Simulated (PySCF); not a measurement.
Gas-phase reaction: 2 SiHCl₂ + i-Si₄H₁₀ = 4 SiH₂ + 2 SiH₂Cl₂

Computed with PySCF and rigid-rotor harmonic-oscillator thermochemistry at 1 bar. † marks an energy on the PBE0/def2-TZVP geometry and frequencies; other levels use their own. MP2 freezes the core. Open shells (unrestricted): SiHCl₂ (multiplicity 2); the rest are closed-shell singlets. SiHCl₂: computed as isolated molecules; such fragments, hydroxides, amides, oligomers or adducts are transient or little studied in the gas. MP2 isn't extrapolated to the basis-set limit.

```csv
level,"ΔH°(298 K), kJ"
HF/def2-TZVP†,575
MP2/def2-TZVPP†,637
PBE0/def2-SVP†,681
PBE0/def2-TZVP,(withheld)
ωB97X-V/def2-TZVP†,(withheld)
```

Problem. What belongs in the gaps?

Solution. 
- PBE0/def2-TZVP, ΔH°(298 K), kJ: 677
- ωB97X-V/def2-TZVP†, ΔH°(298 K), kJ: 639
